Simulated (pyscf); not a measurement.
HO–SiH₂–OH + H₂S → HO–SiH(OH)–SH + H₂ (four-centre exchange; singlet surface; H–Si, H–S broken, S–Si, H–H formed). Optimised with ωB97X-D3(BJ)/def2-SVP in PySCF. Rate constants from transition-state theory, ωB97M-D3(BJ)/def2-TZVP energies (ideal gas, 1 atm, RRHO with modes under 100 cm⁻¹ raised to 100, one conformer, R ln 2 for chiral ones without a mode under 150 cm⁻¹; no tunnelling), k in cm³ molecule⁻¹ s⁻¹.

```csv
T (K),1000/T,log10 k
298,3.354,-45.65
600,1.667,?
900,1.111,-24.10
1200,0.833,-21.23
```

**Question.** Fit an Arrhenius line to the three values, give the activation energy, and predict k at 600 K.

**Answer.** Least squares gives log10 k = -13.27 − 9.66 × 1000/T, so Ea = 9.66 × ln 10 × 1.987 = 44.2 kcal/mol, against an electronic barrier of 42.4. At 600 K the line gives -29.37; the computed value is -29.60 (ΔG‡ = 64.8 kcal/mol), a factor 1.7 under the line, since the plot is curved. One saddle was located; it need not be the lowest between these sides.
